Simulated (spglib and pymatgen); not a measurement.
Na4Ca2SiAs4 structure problem

An unreduced description of a crystal follows.

```yaml
crystal:
  lattice:
    - [4.31972, 8.70443, -6.58717]
    - [-0.94517, -1.47231, -9.28697]
    - [-9.01231, -5.08537, -12.62999]
  atoms:
    - { symbol: As, position: [0.51332, 0.41752, 0.39396] }
    - { symbol: As, position: [0.07152, 0.30832, 0.80666] }
    - { symbol: As, position: [0.55492, 0.92272, 0.89876] }
    - { symbol: As, position: [0.08302, 0.69132, 0.82416] }
    - { symbol: As, position: [0.05492, 0.92272, 0.21036] }
    - { symbol: As, position: [0.58302, 0.69132, 0.51636] }
    - { symbol: As, position: [0.01332, 0.41752, 0.22036] }
    - { symbol: As, position: [0.57152, 0.30832, 0.91686] }
    - { symbol: Ca, position: [0.29182, 0.43592, 0.78646] }
    - { symbol: Ca, position: [0.79342, 0.86512, 0.80956] }
    - { symbol: Ca, position: [0.29342, 0.86512, 0.35716] }
    - { symbol: Ca, position: [0.79182, 0.43592, 0.80946] }
    - { symbol: Na, position: [0.47862, 0.47772, 0.17346] }
    - { symbol: Na, position: [0.96862, 0.93832, 0.37306] }
    - { symbol: Na, position: [0.49112, 0.03512, 0.17546] }
    - { symbol: Na, position: [0.97862, 0.47772, 0.38066] }
    - { symbol: Na, position: [0.99112, 0.03512, 0.82126] }
    - { symbol: Na, position: [0.46862, 0.93832, 0.72046] }
    - { symbol: Na, position: [0.79012, 0.28712, 0.38636] }
    - { symbol: Na, position: [0.29012, 0.28712, 0.35836] }
    - { symbol: Si, position: [0.67662, 0.08472, 0.89026] }
    - { symbol: Si, position: [0.17662, 0.08472, 0.05686] }
```

### Question
What is the symmetry of this crystal? Give space group, standard cell and sites.

### Answer
Monoclinic, point group m, Pearson symbol mS44; the primitive cell holds 22 atoms. Sites, in one of the equivalent choices of origin:

Space group Cc (No. 9); a = 9.520 Å, b = 16.328 Å, c = 7.166 Å, α = γ = 90.00°, β = 91.75°

| atom | site | symmetry | x | y | z |
|---|---|---|---|---|---|
| Na | 4a | 1 | 0.2114 | 0.7360 | 0.1144 |
| Na | 4a | 1 | 0.2864 | 0.4271 | 0.3154 |
| Na | 4a | 1 | 0.2155 | 0.0763 | 0.7929 |
| Na | 4a | 1 | 0.4952 | 0.6464 | 0.3029 |
| Ca | 4a | 1 | 0.2875 | 0.2385 | 0.1161 |
| Ca | 4a | 1 | 0.0037 | 0.5238 | 0.1177 |
| Si | 4a | 1 | 0.4967 | 0.1667 | 0.5009 |
| As | 4a | 1 | 0.2940 | 0.0942 | 0.3792 |
| As | 4a | 1 | 0.2064 | 0.5961 | 0.4073 |
| As | 4a | 1 | 0.0034 | 0.1949 | 0.8958 |
| As | 4a | 1 | 0.4998 | 0.1632 | 0.8376 |

Coordinates from mp-1221206 of the Materials Project (computed, not measured). Worked out with spglib and pymatgen to 0.01 Å.
